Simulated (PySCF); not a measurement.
In(F)(Br)(Et), SMILES C[CH2][In]([Br])[F], singlet, PBE0/def2-SVP optimised geometry.

```
10

In    -1.15     0.05     0.00
F     -2.13    -1.65     0.00
Br    -2.73     1.95     0.00
C      1.01     0.05     0.00
C      1.63    -1.34    -0.03
H      1.30     0.62     0.90
H      1.30     0.66    -0.87
H      1.36    -1.90    -0.93
H      1.34    -1.95     0.84
H      2.73    -1.27    -0.01
```

Density from PBE0/def2-TZVP, def2 effective core potentials past Kr run with PySCF at that geometry. The core electrons that the potentials of In replace are not part of the density.

Minimum of the electron density along straight lines between bonded atoms, close to the bond critical point (lines longer than 1.1 times the sum of covalent radii, or with two minima, are not listed):

| bond | length / Å | ρ at the minimum / e bohr⁻³ | ∇²ρ there / e bohr⁻⁵ | position (fraction from the first atom) |
|---|---|---|---|---|
| In1–F2 | 1.964 | 0.109 | 0.58 | 0.52 |
| In1–Br3 | 2.482 | 0.074 | 0.14 | 0.47 |
| In1–C4 | 2.157 | 0.099 | 0.12 | 0.52 |
| C4–C5 | 1.520 | 0.245 | -0.60 | 0.51 |
| C4–H6 | 1.101 | 0.271 | -0.90 | 0.64 |
| C4–H7 | 1.101 | 0.271 | -0.90 | 0.64 |
| C5–H8 | 1.100 | 0.273 | -0.92 | 0.64 |
| C5–H9 | 1.100 | 0.273 | -0.92 | 0.64 |
| C5–H10 | 1.103 | 0.271 | -0.90 | 0.64 |
